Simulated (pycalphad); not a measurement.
# Phase fractions of Al-0.57Zn-6.44Sn (at.%)

All values are pycalphad results on the COST 507 light-alloy database (1999) (1 atm), not direct measurements. The database dates from 1999; later assessments differ in places, in temperatures and in the compounds included. Phase fractions are per mole of atoms.

| T (K) | LIQUID | FCC_A1 | BCT_A5 |
|---|---|---|---|
| 900 | 1.000 | - | - |
| 860 | 0.225 | 0.775 | - |
| 820 | … | … | - |
| 780 | 0.091 | 0.909 | - |
| 740 | 0.082 | 0.918 | - |
| 700 | 0.076 | 0.924 | - |
| 660 | … | … | - |
| 620 | 0.070 | 0.930 | - |
| 580 | 0.069 | 0.931 | - |
| 540 | 0.067 | 0.933 | - |
| 500 | 0.067 | 0.933 | - |
| 460 | - | 0.935 | 0.065 |
| 420 | - | 0.935 | 0.065 |
| 380 | - | 0.935 | 0.065 |

Q: Complete the blanks.

A: 
- 820, LIQUID: 0.109
- 820, FCC_A1: 0.891
- 660, LIQUID: 0.073
- 660, FCC_A1: 0.927

FCC_A1 is fcc; BCT_A5 is bct (Sn).
